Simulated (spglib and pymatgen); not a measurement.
This cell was written in a non-standard basis with a shifted origin.

```
K3MnCrO8
1.0
    1.02105     3.60572     7.00980
   -4.63898     3.52692     5.40571
   -3.14003    -4.94686     0.53290
Cr K Mn O
1 3 1 8
Direct
  0.79539   0.26148   0.36192
  0.98662   0.85709   0.95754
  0.56819   0.64788   0.74832
  0.37713   0.05235   0.15279
  0.16733   0.44745   0.54789
  0.64091   0.18424   0.28468
  0.41768   0.12180   0.67307
  0.31635   0.52196   0.62240
  0.96686   0.57263   0.67307
  0.00224   0.13362   0.23406
  0.96686   0.57263   0.22224
  0.53966   0.59619   0.23406
  0.00224   0.13362   0.69663
```

### Question
What is the symmetry of this crystal? Give space group, standard cell and sites.

### Answer
Trigonal, point group 3m, Pearson symbol hR13; the primitive cell holds 13 atoms. Sites, in one of the equivalent choices of origin:

Space group R3m, hexagonal axes (No. 160); a = b = 5.8835 Å, c = 21.5588 Å, α = β = 90.00°, γ = 120.00°

```
atom  site  symmetry       x       y       z
----  ----  --------  ------  ------  ------
K       3a        3m  0.0000  0.0000  0.7047
K       3a        3m  0.0000  0.0000  0.3002
K       3a        3m  0.0000  0.0000  0.4954
Mn      3a        3m  0.0000  0.0000  0.9051
Cr      3a        3m  0.0000  0.0000  0.0911
O       9b        .m  0.5164  0.0328  0.2635
O       9b        .m  0.1542  0.3084  0.0647
O       3a        3m  0.0000  0.0000  0.8306
O       3a        3m  0.0000  0.0000  0.1683
```

Structure: Materials Project mp-757140, relaxed with DFT. Worked out with spglib and pymatgen to 0.01 Å.
